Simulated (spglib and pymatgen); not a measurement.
Nd₂Co₂SiC in Immm

Space group Immm (No. 71); a = 3.9200 Å, b = 6.0244 Å, c = 8.9554 Å, α = 90.00°, β = 90.00°, γ = 90.00°

```
atom  site  symmetry       x       y       z
----  ----  --------  ------  ------  ------
Nd      4j       mm2  0.0000  0.5000  0.1906
Co      4h       m2m  0.5000  0.2059  0.0000
Si      2a       mmm  0.0000  0.0000  0.0000
C       2c       mmm  0.0000  0.0000  0.5000
```

In the conventional cell, repeated periodically, the Nd atom at (0.0000, 0.5000, 0.1906) of the first cell is removed; no atom relaxes.

Which space group has the crystal after this change?

Orthorhombic, point group mm2 (order 4, from 8), Pearson symbol oP11. Sites in one of the equivalent settings:

Space group Pmm2 (No. 25); a = 3.9200 Å, b = 6.0244 Å, c = 8.9554 Å, α = 90.00°, β = 90.00°, γ = 90.00°

| atom | site | symmetry | x | y | z |
|---|---|---|---|---|---|
| Nd | 1b | mm2 | 0.0000 | 0.5000 | 0.8094 |
| Co | 2h | m.. | 0.5000 | 0.2059 | 0.0000 |
| Si | 1a | mm2 | 0.0000 | 0.0000 | 0.0000 |
| C | 1d | mm2 | 0.5000 | 0.5000 | 0.0000 |
| Nd | 1c | mm2 | 0.5000 | 0.0000 | 0.6906 |
| Nd | 1c | mm2 | 0.5000 | 0.0000 | 0.3094 |
| Co | 2g | m.. | 0.0000 | 0.2941 | 0.5000 |
| Si | 1d | mm2 | 0.5000 | 0.5000 | 0.5000 |
| C | 1a | mm2 | 0.0000 | 0.0000 | 0.5000 |

Structure: Materials Project mp-1070917, relaxed with DFT. Analysis: spglib and pymatgen, 0.01 Å.
